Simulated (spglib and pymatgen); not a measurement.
Space group Im-3 (No. 204); a = b = c = 11.9474 Å, α = β = γ = 90.00°

```tsv
atom	site	symmetry	x	y	z
Cs	12e	mm2..	0.0000	0.1704	0.5000
Na	8c	.-3.	0.2500	0.2500	0.2500
Tl	2a	m-3.	0.0000	0.0000	0.0000
Tl	24g	m..	0.0000	0.2329	0.1394
```

**Question.** Expand the sites to the full conventional cell.

**Answer.** 46 atoms, in fractional coordinates:

```
atom       x       y       z
----  ------  ------  ------
Cs    0.0000  0.1704  0.5000
Cs    0.0000  0.5000  0.3296
Cs    0.0000  0.5000  0.6704
Cs    0.0000  0.8296  0.5000
Cs    0.1704  0.5000  0.0000
Cs    0.3296  0.0000  0.5000
Cs    0.5000  0.0000  0.1704
Cs    0.5000  0.0000  0.8296
Cs    0.5000  0.3296  0.0000
Cs    0.5000  0.6704  0.0000
Cs    0.6704  0.0000  0.5000
Cs    0.8296  0.5000  0.0000
Na    0.2500  0.2500  0.2500
Na    0.2500  0.2500  0.7500
Na    0.2500  0.7500  0.2500
Na    0.2500  0.7500  0.7500
Na    0.7500  0.2500  0.2500
Na    0.7500  0.2500  0.7500
Na    0.7500  0.7500  0.2500
Na    0.7500  0.7500  0.7500
Tl    0.0000  0.0000  0.0000
Tl    0.5000  0.5000  0.5000
Tl    0.0000  0.2329  0.1394
Tl    0.0000  0.2329  0.8606
Tl    0.0000  0.7671  0.1394
Tl    0.0000  0.7671  0.8606
Tl    0.1394  0.0000  0.2329
Tl    0.1394  0.0000  0.7671
Tl    0.2329  0.1394  0.0000
Tl    0.2329  0.8606  0.0000
Tl    0.2671  0.3606  0.5000
Tl    0.2671  0.6394  0.5000
Tl    0.3606  0.5000  0.2671
Tl    0.3606  0.5000  0.7329
Tl    0.5000  0.2671  0.3606
Tl    0.5000  0.2671  0.6394
Tl    0.5000  0.7329  0.3606
Tl    0.5000  0.7329  0.6394
Tl    0.6394  0.5000  0.2671
Tl    0.6394  0.5000  0.7329
Tl    0.7329  0.3606  0.5000
Tl    0.7329  0.6394  0.5000
Tl    0.7671  0.1394  0.0000
Tl    0.7671  0.8606  0.0000
Tl    0.8606  0.0000  0.2329
Tl    0.8606  0.0000  0.7671
```

Coordinates from mp-1213698 of the Materials Project (computed, not measured). (spglib and pymatgen; tolerance 0.01 Å.)
